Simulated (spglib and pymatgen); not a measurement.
Eu$_{2}$InPd$_{2}$: monoclinic, a = 10.2997 Å, b = 5.8842 Å, c = 8.2879 Å, α = 90.00°, β = 104.75°, γ = 90.00°.

**Question.** Give the spacings of the planes (1 -1 0) and (312) and the angle between them.

**Answer.** d(1 -1 0) = 5.066 Å, d(312) = 2.131 Å, angle between normals 85.2°; both lie in the zone [-1 -1 2].

**Question.** Compute d for (311) and (332) and their interplanar angle.

**Answer.** d(311) = 2.546 Å, d(332) = 1.489 Å, angle between normals 26.0°; both lie in the zone [-1 -3 6].

**Question.** Give the spacings of the planes (2 2 -1) and (120) and the angle between them.

**Answer.** d(2 2 -1) = 2.511 Å, d(120) = 2.822 Å, angle between normals 20.2°; both lie in the zone [2 -1 2].

Coordinates from mp-1095160 of the Materials Project (computed, not measured). (spglib and pymatgen; tolerance 0.01 Å.)
